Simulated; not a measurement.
# 1T-HgClI bilayer (AA) in a perpendicular field, part 3 of 4

Aim: how the 1T-HgClI bilayer (AA) screens a field along its normal, and what the field does to its bands. A positive field points along +c.

Plane-wave DFT, RPBE-D3(BJ), built-in PAW (the session's first sound run).

So far, gap along the path (eV): step 3 (single point, field 0) 0.808; step 5 (field -0.03 V/Å) 0.831; step 6 (field 0.15 V/Å) 0.692; step 7 (field 0.25 V/Å) 0.617; step 8 (field -0.25 V/Å) 1.01.

### Step 9. Response, atoms held

This step: plane-wave DFT, RPBE-D3(BJ), built-in PAW; response to a field along the normal, atoms held.

The dipoles give the slope, and the difference of two potentials shows where the field is screened.

This step gave:

* equivalent conductor thickness p/(ε₀AE): 10.10 Å
* distance between the outer atoms: 9.268 Å

Table of dipole of the cell by applied field:

```csv
applied field (V/Å),dipole of the cell (e·Å)
-0.250,-0.302
-0.030,-0.142
0.000,-0.120
0.030,-0.0982
0.150,-0.0105
0.250,0.0629
```

Local field over the applied field, running mean. From the potentials at -0.03 and 0.03 V/Å; running mean over 2.5 Å. The local field over applied field by z:

z (Å), local field over applied field and a bar:
```
      4.5      0.998 ##############################
      5.0      0.994 ##############################
      5.5      0.983 #############################
      6.0      0.955 #############################
      6.5      0.888 ##########################
      7.0      0.762 ######################
      7.5      0.595 #################
      8.0      0.416 ###########
      8.5      0.251 ######
      9.0      0.131 ##
      9.5      0.082 
     10.0      0.079 
     10.5      0.090 
     11.0      0.105 #
     11.5      0.129 ##
     12.0      0.167 ###
     12.5      0.214 ####
     13.0      0.245 #####
     13.5      0.247 #####
     14.0      0.219 #####
     14.5      0.165 ###
     15.0      0.106 #
     15.5      0.080 
     16.0      0.087 
     16.5      0.103 #
     17.0      0.123 #
     17.5      0.157 ###
     18.0      0.225 #####
     18.5      0.344 #########
     19.0      0.500 ##############
     19.5      0.666 ###################
     20.0      0.815 ########################
     20.5      0.920 ###########################
     21.0      0.971 #############################
     21.5      0.991 ##############################
     22.0      0.997 ##############################
     22.5      0.999 ##############################
     23.0      1.000 ##############################
```

Electrons, planar mean, per unit field. Table of induced electron density by z:

z (Å), induced electron density (e/Å³ per V/Å) and a bar from the least value:
```
      4.5    0.00001 ###############
      5.0    0.00003 ###############
      5.5    0.00008 ###############
      6.0    0.00022 ################
      6.5    0.00057 #################
      7.0    0.00140 #####################
      7.5    0.00293 ############################
      8.0    0.00348 ##############################
      8.5    0.00138 #####################
      9.0    0.00060 #################
      9.5    0.00000 ###############
     10.0   -0.00066 ############
     10.5   -0.00062 ############
     11.0    0.00034 ################
     11.5    0.00028 ################
     12.0   -0.00038 #############
     12.5   -0.00123 #########
     13.0   -0.00155 ########
     13.5    0.00035 ################
     14.0    0.00193 #######################
     14.5    0.00107 ###################
     15.0    0.00048 #################
     15.5   -0.00014 ##############
     16.0   -0.00070 ############
     16.5   -0.00068 ############
     17.0    0.00031 ################
     17.5    0.00032 ################
     18.0   -0.00062 ############
     18.5   -0.00177 #######
     19.0   -0.00333 
     19.5   -0.00252 ####
     20.0   -0.00106 ##########
     20.5   -0.00039 #############
     21.0   -0.00013 ##############
     21.5   -0.00004 ###############
     22.0   -0.00001 ###############
     22.5    0.00000 ###############
     23.0    0.00000 ###############
```

The smaller of the gaps on the path and on the k-mesh, counted as 0 under 0.03 eV. Table of gap by applied field:

```csv
applied field (V/Å),gap (eV)
-0.250,1.01
-0.030,0.832
0.000,0.808
0.030,0.784
0.150,0.692
0.250,0.617
```

By hand: between -0.03 and 0.03 V/Å the dipole changes by 0.04372 e·Å, a slope of 0.7287 e·Å²/V. A perfect conductor of thickness t has p = ε₀AEt, so t = 180.95 × 0.7287 / 13.054 = 10.10 Å (e/ε₀ = 180.95 V·Å, A in Å²).

The induced dipole is that of a conductor 10.10 Å thick.

### Step 10. Same geometry, cutoff 420 eV, functional LDA

This step: plane-wave DFT, LDA, built-in PAW.

The geometry is kept and the functional is LDA; other changes against the main runs: SCF threshold 1.0e-10 → 1.0e-09 eV, k-mesh 18×18×1 → 6×6×1 and no dispersion term, which doesn't act on the electrons.

File input.yaml:

```yaml
crystal:
  lattice:
    - [3.8824875571, 0.0, 0.0]
    - [-1.9412437785, 3.3623328543, 0.0]
    - [0.0, 0.0, 27.2681529301]
  atoms:
    - { symbol: I, position: [0.6666666667, 0.3333333333, 0.3300553588] }
    - { symbol: Hg, position: [0.0, 0.0, 0.3956671375] }
    - { symbol: Cl, position: [0.3333333333, 0.6666666667, 0.4492811398] }
    - { symbol: I, position: [0.6666666667, 0.3333333333, 0.5504924701] }
    - { symbol: Hg, position: [0.0, 0.0, 0.6158852013] }
    - { symbol: Cl, position: [0.3333333333, 0.6666666667, 0.6699446412] }
kpoints:
  mp_grid: { grid: [6, 6, 1] }
hamiltonian:
  xc: lda
scf:
  occupations: { method: fermi_dirac, width: 0.02585 }
  convergence: { dr2_threshold: 1.0e-09 }
efield:
  axis: 3
  dipole_correction: true
  ramp_position: 0.97
  ramp_width: 0.06
  amplitude: 0.1
output:
  write_potential: true
  write_density: true
  volumetric_format: npy
```

The run is started by

```
$ dft run input.yaml --threads 4 --pin off --max-ram 6144MiB --backend cpu --events-out ev --progress --plain --runs-dir out
```

Numbers of over 12 decimals in the logs are rounded to 6 here.

Log:

```text
[...]
Crystal: 6 atoms, lattice volume = 355.964 Å³
Basis set: ecut = 420 eV, 7027 PW (Γ)
Bands: 53, of which v1, the nominal top of the filled ones, is band 44 counted from 1 (43 counted from 0)
Symmetry: 6 space group operations
[...]
k-points: 7 of 36 (time reversal used)
[...]
SCF iter   1: F=—  HF=-43847.644083 eV  |F-HF|=—  |Δ(HF+E_count)|=         —  Δρ=2.04e-2  dr2=3.45e0  ethr=3.10e-3  p=0.081 e·Å  D=4.13e-2 V/Å  ΔV_dip=-1.13 eV  dr2_dipole=5.35e-2  V_vac-E_F(+/−)=5.71/4.34 eV  ⟨swp⟩=12.0  Hψ=1876  notcnv=0
[...]
SCF iter  12: F=-43846.602613 eV  HF=-43846.602613 eV  |F-HF|=1.46e-11  |Δ(HF+E_count)|=  3.78e-10  Δρ=1.79e-7  dr2=1.36e-10  ethr=1.14e-12  p=-0.039 e·Å  D=-2.00e-2 V/Å  ΔV_dip=0.55 eV  dr2_dipole=2.41e-13  V_vac-E_F(+/−)=6.94/3.90 eV  ⟨swp⟩=19.1  Hψ=1524  notcnv=0
SCF 1 converged in 12 iterations: F = -43846.602613 eV  dr2 = 1.36e-10
[...]
SCF converged after 12 iterations
Free energy (F): -43846.602613 eV
[...]
Internal energy: -43846.602612 eV  (E = F + TS)
E sigma→0 (E₀):  -43846.602613 eV
Entropy (-TS):   -0.000001 eV (-0.000 meV/atom)
Fermi energy:    1.010459 eV
Dipole field:    D = -0.019994 V/Å  (p = -0.039332 e·Å, saw-weighted, corrected)
Work function:   not extracted (applied field tilts the vacuum); planar V_es + V_field profile in the machine report
[...]
--- Band table (eV; the first three rows and the last of 7) ---
  k-point 0: bands = [... 40 lower, 0.0019, 0.0019, 0.7172, 0.7172, 1.4833, 2.7077, 4.3728, 5.0458, ... 5 higher]
  k-point 1: bands = [... 40 lower, -1.0457, -0.2809, -0.2322, 0.5008, 2.0902, 2.9549, 4.9710, 5.3661, ... 5 higher]
  k-point 2: bands = [... 40 lower, -1.3942, -0.5485, -0.4222, 0.2241, 1.7508, 2.6659, 4.6512, 5.5718, ... 5 higher]
  k-point 6: bands = [... 40 lower, -1.8016, -1.1382, -0.7525, -0.1605, 1.7648, 2.6814, 5.2303, 6.0704, ... 5 higher]
```

Wall time 8.4 s (4 threads of AMD EPYC 7R43, shared host); peak memory 0.75 GiB; 28 s of CPU time.

Numbers from this step:

| Item | Value |
| --- | --- |
| dipole along the normal | -0.03933 e·Å |

The dipole is -0.0393 e·Å.

### Step 11. Same geometry, cutoff 420 eV, functional LDA (run 2)

The same run in the opposite field.

input.yaml: that of step 10 with these lines changed.

```diff
@@ -24,3 +24,3 @@
   ramp_width: 0.06
-  amplitude: 0.1
+  amplitude: -0.1
 output:
```

Log:

```text
[...]
Crystal: 6 atoms, lattice volume = 355.964 Å³
Basis set: ecut = 420 eV, 7027 PW (Γ)
Bands: 53, of which v1, the nominal top of the filled ones, is band 44 counted from 1 (43 counted from 0)
Symmetry: 6 space group operations
[...]
k-points: 7 of 36 (time reversal used)
[...]
k-point 0: bands = [... 40 lower, 0.1394, 0.1394, 0.6855, 0.6855, 1.5744, 2.6786, 4.5173, 5.1984, ... 5 higher]
  k-point 1: bands = [... 40 lower, -0.9691, -0.3026, -0.0966, 0.4686, 2.2033, 2.9045, 5.1969, 5.7329, ... 5 higher]
  k-point 2: bands = [... 40 lower, -1.3190, -0.4494, -0.4190, 0.1896, 1.8538, 2.6286, 4.7919, 5.5225, ... 5 higher]
  k-point 6: bands = [... 40 lower, -1.7213, -1.0317, -0.7903, -0.1805, 1.8713, 2.6449, 5.3531, 6.1921, ... 5 higher]
[key lines of the parts left out:]
SCF converged after 11 iterations
Free energy (F): -43846.625231 eV
Fermi energy:    1.048650 eV
Dipole field:    D = -0.094922 V/Å  (p = -0.186729 e·Å, saw-weighted, corrected)
```

Run time: 8 s. Hardware: 4 threads; peak memory 0.76 GiB; 26 s of CPU time.

The dipole is -0.187 e·Å.

### Step 12. Response at this level

This step: plane-wave DFT, LDA, built-in PAW; response to a field along the normal, atoms held.

The two signs of the field give the slope at this level.

This step gave:

| Quantity | Value |
| --- | --- |
| equivalent conductor thickness p/(ε₀AE) | 10.22 Å |

The induced dipole is that of a conductor 10.22 Å thick.

### Step 13. Same geometry, cutoff 420 eV, functional PBE

This step: plane-wave DFT, PBE, built-in PAW.

The geometry is kept and the functional is PBE; other changes against the main runs: SCF threshold 1.0e-10 → 1.0e-09 eV, k-mesh 18×18×1 → 6×6×1 and no dispersion term, which doesn't act on the electrons.

input.yaml: that of step 11 with these lines changed.

```diff
@@ -15,3 +15,3 @@
 hamiltonian:
-  xc: lda
+  xc: pbe
 scf:
@@ -24,3 +24,3 @@
   ramp_width: 0.06
-  amplitude: -0.1
+  amplitude: 0.1
 output:
```

Log:

```text
[...]
Crystal: 6 atoms, lattice volume = 355.964 Å³
Basis set: ecut = 420 eV, 7027 PW (Γ)
Bands: 53, of which v1, the nominal top of the filled ones, is band 44 counted from 1 (43 counted from 0)
Symmetry: 6 space group operations
[...]
k-points: 7 of 36 (time reversal used)
[...]
k-point 0: bands = [... 40 lower, 0.2148, 0.2148, 0.9848, 0.9848, 1.8936, 3.1359, 4.7623, 5.1162, ... 5 higher]
  k-point 1: bands = [... 40 lower, -0.7988, -0.0172, 0.0022, 0.7695, 2.4458, 3.3695, 5.1507, 5.6568, ... 5 higher]
  k-point 2: bands = [... 40 lower, -1.1609, -0.3333, -0.1563, 0.4907, 2.0969, 3.0589, 5.0352, 6.0195, ... 5 higher]
  k-point 6: bands = [... 40 lower, -1.5667, -0.9124, -0.4909, 0.1023, 2.1014, 3.0628, 5.5854, 6.4377, ... 5 higher]
[key lines of the parts left out:]
SCF converged after 12 iterations
Free energy (F): -44813.175793 eV
Fermi energy:    1.315823 eV
Dipole field:    D = -0.023039 V/Å  (p = -0.045322 e·Å, saw-weighted, corrected)
```

The job ended after 8 s (4 threads; peak memory 0.76 GiB).

The dipole is -0.0453 e·Å.

### Step 14. Same geometry, cutoff 420 eV, functional PBE (run 2)

The same run in the opposite field.

input.yaml: that of step 13 with these lines changed.

```diff
@@ -24,3 +24,3 @@
   ramp_width: 0.06
-  amplitude: 0.1
+  amplitude: -0.1
 output:
```

Log:

```text
[...]
Crystal: 6 atoms, lattice volume = 355.964 Å³
Basis set: ecut = 420 eV, 7027 PW (Γ)
Bands: 53, of which v1, the nominal top of the filled ones, is band 44 counted from 1 (43 counted from 0)
Symmetry: 6 space group operations
[...]
k-points: 7 of 36 (time reversal used)
[...]
k-point 0: bands = [... 40 lower, 0.3603, 0.3603, 0.9491, 0.9491, 1.9956, 3.0994, 4.9604, 5.6564, ... 5 higher]
  k-point 1: bands = [... 40 lower, -0.7219, -0.0248, 0.1265, 0.7330, 2.5680, 3.3127, 5.5394, 5.9513, ... 5 higher]
  k-point 2: bands = [... 40 lower, -1.0830, -0.1955, -0.1892, 0.4515, 2.2088, 3.0152, 5.1950, 5.9680, ... 5 higher]
  k-point 6: bands = [... 40 lower, -1.4810, -0.7970, -0.5347, 0.0758, 2.2166, 3.0197, 5.7179, 6.5718, ... 5 higher]
[key lines of the parts left out:]
SCF converged after 12 iterations
Free energy (F): -44813.199488 eV
Fermi energy:    1.356451 eV
Dipole field:    D = -0.097348 V/Å  (p = -0.191501 e·Å, saw-weighted, corrected)
```

It took 7.4 s on 4 threads; peak memory 0.77 GiB; 26 s of CPU time.

The dipole is -0.192 e·Å.

### Step 15. Response at this level

This step: plane-wave DFT, PBE, built-in PAW; response to a field along the normal, atoms held.

The induced dipole is that of a conductor 10.13 Å thick.

### Step 16. Same geometry, cutoff 500 eV, functional r2SCAN

This step: plane-wave DFT, r2SCAN, built-in PAW.

The geometry is kept and the functional is r2SCAN; other changes against the main runs: SCF threshold 1.0e-10 → 1.0e-09 eV, cutoff 420 → 500, k-mesh 18×18×1 → 6×6×1 and no dispersion term, which doesn't act on the electrons.

input.yaml: that of step 14 with these lines changed.

```diff
@@ -15,3 +15,3 @@
 hamiltonian:
-  xc: pbe
+  xc: r2scan
 scf:
@@ -24,3 +24,3 @@
   ramp_width: 0.06
-  amplitude: -0.1
+  amplitude: 0.1
 output:
```

Log:

```text
[...]
Crystal: 6 atoms, lattice volume = 355.964 Å³
Basis set: ecut = 500 eV, 9009 PW (Γ), exchange–correlation on 120×120×800 points (64 copies of the dense FFT grid, shifted against one another)
Bands: 53, of which v1, the nominal top of the filled ones, is band 44 counted from 1 (43 counted from 0)
Symmetry: 6 space group operations
[...]
k-point 0: bands = [... 40 lower, -0.1155, -0.1155, 0.7257, 0.7257, 1.9843, 3.2795, 5.0718, 5.3399, ... 5 higher]
  k-point 1: bands = [... 40 lower, -1.1205, -0.3509, -0.2617, 0.5062, 2.4895, 3.4845, 5.4474, 5.8533, ... 5 higher]
  k-point 2: bands = [... 40 lower, -1.5188, -0.6756, -0.4518, 0.2174, 2.0921, 3.1180, 5.2816, 6.2995, ... 5 higher]
  k-point 6: bands = [... 40 lower, -1.9327, -1.2698, -0.8005, -0.1875, 2.0768, 3.0958, 5.7995, 6.6858, ... 5 higher]
[key lines of the parts left out:]
SCF converged after 13 iterations
Free energy (F): -44881.073612 eV
Fermi energy:    1.172400 eV
Dipole field:    D = -0.026646 V/Å  (p = -0.052418 e·Å, saw-weighted, corrected)
```

Run time: 21 s. Hardware: 4 threads; peak memory 1.4 GiB.

The dipole is -0.0524 e·Å.

### Step 17. Same geometry, cutoff 500 eV, functional r2SCAN (run 2)

The same run in the opposite field.

input.yaml: that of step 16 with these lines changed.

```diff
@@ -24,3 +24,3 @@
   ramp_width: 0.06
-  amplitude: 0.1
+  amplitude: -0.1
 output:
```

Log:

```text
[...]
Crystal: 6 atoms, lattice volume = 355.964 Å³
Basis set: ecut = 500 eV, 9009 PW (Γ), exchange–correlation on 120×120×800 points (64 copies of the dense FFT grid, shifted against one another)
Bands: 53, of which v1, the nominal top of the filled ones, is band 44 counted from 1 (43 counted from 0)
Symmetry: 6 space group operations
[...]
k-point 0: bands = [... 40 lower, 0.0454, 0.0454, 0.6811, 0.6811, 2.0968, 3.2299, 5.2738, 6.0017, ... 5 higher]
  k-point 1: bands = [... 40 lower, -1.0343, -0.2983, -0.1919, 0.4608, 2.6229, 3.4157, 5.8212, 6.2722, ... 5 higher]
  k-point 2: bands = [... 40 lower, -1.4353, -0.5230, -0.4937, 0.1688, 2.2162, 3.0627, 5.4457, 6.2510, ... 5 higher]
  k-point 6: bands = [... 40 lower, -1.8382, -1.1412, -0.8545, -0.2233, 2.2037, 3.0422, 5.9450, 6.8301, ... 5 higher]
[key lines of the parts left out:]
SCF converged after 13 iterations
Free energy (F): -44881.098430 eV
Fermi energy:    1.215359 eV
Dipole field:    D = -0.099442 V/Å  (p = -0.195621 e·Å, saw-weighted, corrected)
```

It took 20 s on 4 threads; peak memory 1.4 GiB.

The dipole is -0.196 e·Å.

### Step 18. Response at this level

This step: plane-wave DFT, r2SCAN, built-in PAW; response to a field along the normal, atoms held.

The induced dipole is that of a conductor 9.93 Å thick.

### Step 19. Same geometry, cutoff 420 eV, functional HSE06

This step: plane-wave DFT, HSE06, built-in PAW.

The geometry is kept and the functional is HSE06; other changes against the main runs: SCF threshold 1.0e-10 → 1.0e-09 eV, k-mesh 18×18×1 → 6×6×1 and no dispersion term, which doesn't act on the electrons.

input.yaml: that of step 17 with these lines changed.

```diff
@@ -15,3 +15,3 @@
 hamiltonian:
-  xc: r2scan
+  xc: hse06
 scf:
@@ -24,3 +24,3 @@
   ramp_width: 0.06
-  amplitude: -0.1
+  amplitude: 0.1
 output:
```

Log:

```text
[...]
Crystal: 6 atoms, lattice volume = 355.964 Å³
Basis set: ecut = 420 eV, 7027 PW (Γ)
Bands: 53, of which v1, the nominal top of the filled ones, is band 44 counted from 1 (43 counted from 0)
Symmetry: 6 space group operations
[...]
k-points: 7 of 36 (time reversal used)
[...]
k-point 1: bands = [... 40 lower, -1.5673, -0.7500, -0.6429, 0.1881, 2.7319, 3.8095, 5.2140, 5.8960]
  k-point 2: bands = [... 40 lower, -2.0162, -1.1067, -0.8650, -0.1345, 2.3490, 3.4574, 5.2722, 6.2213]
  k-point 6: bands = [... 40 lower, -2.5021, -1.7361, -1.2772, -0.5743, 2.3590, 3.4676, 5.8498, 6.7851]
  guard bands above this table: 5 of the run's 53 bands. The solve was not asked for them (output.publish_guard_bands: true or output.eigenvalues: true publishes all)
[key lines of the parts left out:]
Free energy (F): -44830.722046 eV
Fermi energy:    1.131163 eV
Dipole field:    D = -0.030490 V/Å  (p = -0.059979 e·Å, saw-weighted, corrected)
```

Elapsed: 1.9 min, on 4 threads; peak memory 5 GiB; 7.1 min of CPU time.

The dipole is -0.0600 e·Å.

### Step 20. Same geometry, cutoff 420 eV, functional HSE06 (run 2)

The same run in the opposite field.

input.yaml: that of step 19 with these lines changed.

```diff
@@ -24,3 +24,3 @@
   ramp_width: 0.06
-  amplitude: 0.1
+  amplitude: -0.1
 output:
```

Log:

```text
[...]
Crystal: 6 atoms, lattice volume = 355.964 Å³
Basis set: ecut = 420 eV, 7027 PW (Γ)
Bands: 53, of which v1, the nominal top of the filled ones, is band 44 counted from 1 (43 counted from 0)
Symmetry: 6 space group operations
[...]
k-points: 7 of 36 (time reversal used)
[...]
--- Band table (eV; the first three rows and the last of 7) ---
  k-point 0: bands = [... 40 lower, -0.3216, -0.3216, 0.3728, 0.3728, 2.2912, 3.4843, 5.2298, 5.7821]
  k-point 1: bands = [... 40 lower, -1.4845, -0.6863, -0.5764, 0.1344, 2.8781, 3.7298, 5.7429, 6.1783]
  k-point 2: bands = [... 40 lower, -1.9199, -0.9399, -0.9137, -0.1913, 2.4844, 3.3932, 5.4693, 6.3420]
  k-point 6: bands = [... 40 lower, -2.3982, -1.5944, -1.3387, -0.6165, 2.4974, 3.4051, 6.0100, 6.9477]
[...]
[key lines of the parts left out:]
Free energy (F): -44830.748152 eV
Fermi energy:    1.177094 eV
Dipole field:    D = -0.102171 V/Å  (p = -0.200990 e·Å, saw-weighted, corrected)
```

It took 2 min on 4 threads; peak memory 5.1 GiB.

The dipole is -0.201 e·Å.

### Step 21. Comparing the runs

Times are for 4 threads of AMD EPYC 7R43, shared host. The series side by side:

```csv
no.,functional,field,dipole along the normal (e·Å),time,memory (GiB)
1,lda,0.1 V/Å,-0.03933,8.4 s,0.75
2,lda,-0.1 V/Å,-0.1867,8 s,0.76
3,pbe,0.1 V/Å,-0.04532,8 s,0.76
4,pbe,-0.1 V/Å,-0.1915,7.4 s,0.77
5,r2scan,0.1 V/Å,-0.05242,21 s,1.4
6,r2scan,-0.1 V/Å,-0.1956,20 s,1.4
7,hse06,0.1 V/Å,-0.05998,1.9 min,5.0
8,hse06,-0.1 V/Å,-0.2010,2 min,5.1
```

### Step 22. Response at this level

This step: plane-wave DFT, HSE06, built-in PAW; response to a field along the normal, atoms held.

The induced dipole is that of a conductor 9.77 Å thick.

[end of part 3 of 4]

[Logs are printed without paths, hosts, clocks, repeated set-up lines and the standing remarks that a program may print on its own settings, such as how far it seeks lower states.]

[Hosts, paths, dates, database ids (printed as entryN), source tags and the programs' standing remarks are cut or masked in the printed files.]

[Maps of the electrostatic potential energy from the program leave out the sawtooth potential of an applied field or a dipole correction, so their vacuum need not be flat; planar profiles and work functions include it.]
